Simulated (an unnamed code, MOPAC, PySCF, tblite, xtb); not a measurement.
Potential energy surface of H2Na, doublet: collinear Na-H-H surface. Scanned: Na-H distance and H-H distance.

Methods: GFN2-xTB, 300 K electronic temperature (tblite); UHF/def2-SVP (PySCF); FCI/aug-cc-pVDZ = full CI/aug-cc-pVDZ, frozen core (unnamed code); UHF/aug-cc-pVDZ (unnamed code); MP2/aug-cc-pVDZ = MP2 on UHF/aug-cc-pVDZ, frozen core (unnamed code); CCSD/aug-cc-pVDZ = unnamed code with CCSD on UHF/aug-cc-pVDZ, frozen core; CCSD(T)/aug-cc-pVDZ = CCSD(T) on UHF/aug-cc-pVDZ, frozen core (unnamed code); UKS-CAM-B3LYP/aug-cc-pVDZ = unrestricted CAM-B3LYP/aug-cc-pVDZ (unnamed code); UKS-PBE0/aug-cc-pVDZ = unrestricted PBE0/aug-cc-pVDZ run with the unnamed code; UKS-PBE/aug-cc-pVDZ = unnamed code with unrestricted PBE/aug-cc-pVDZ; PM3, unrestricted, heats of formation (MOPAC); PM6, unrestricted, heats of formation (MOPAC); GFN1-xTB (xtb); UKS-B3LYP/6-31G* = unrestricted B3LYP/6-31G*, spherical d (PySCF); UKS-M06-2X/6-31G* = PySCF with unrestricted M06-2X/6-31G*, spherical d; UHF/3-21G = PySCF with unrestricted Hartree-Fock/3-21G; UKS-LDA (SVWN5)/6-31G* = unrestricted LDA (SVWN5)/6-31G*, spherical d in PySCF.

Energies in eV at chosen points (x: Na-H distance (Å); y: H-H distance (Å)), relative to x = 3.11, y = 0.80:

```tsv
method	(2.23, 0.68)	(2.23, 1.02)	(2.36, 1.57)	(1.61, 1.02)	(3.11, 1.25)	(4.43, 2.15)	(3.11, 1.02)
GFN2-xTB	0.452	0.247	0.611	0.563	0.559	2.478	0.208
UHF	0.271	1.014	2.645	1.800	1.973	3.340	0.819
FCI/aug-cc-pVDZ	0.313	0.812	2.477	1.578	1.654	4.057	0.666
UHF/aug-cc-pVDZ	0.273	0.997	2.642	1.784	1.956	3.343	0.806
MP2/aug-cc-pVDZ	0.291	0.901	2.850	1.677	1.969	4.081	0.739
CCSD/aug-cc-pVDZ	0.313	0.818	2.513	1.585	1.660	4.063	0.668
CCSD(T)/aug-cc-pVDZ	0.313	0.814	2.494	1.580	1.656	4.061	0.667
UKS-CAM-B3LYP/aug-cc-pVDZ	0.287	0.736	2.394	1.371	1.699	4.193	0.670
UKS-PBE0/aug-cc-pVDZ	0.281	0.730	2.388	1.394	1.675	4.142	0.670
UKS-PBE/aug-cc-pVDZ	0.299	0.626	2.186	1.263	1.516	4.030	0.600
PM3	-0.221	1.023	2.987	1.815	2.596	5.143	1.114
PM6	0.229	1.060	4.361	0.642	2.898	5.409	1.090
GFN1-xTB	0.216	0.377	0.175	0.509	0.828	2.674	0.523
UKS-B3LYP/6-31G*	0.208	0.787	2.430	1.439	1.732	4.652	0.729
UKS-M06-2X/6-31G*	0.152	0.829	2.630	1.501	1.861	4.385	0.781
UHF/3-21G	0.213	1.043	2.639	1.781	1.994	3.323	0.861
UKS-LDA (SVWN5)/6-31G*	0.264	0.587	2.173	1.172	1.472	4.382	0.581
```
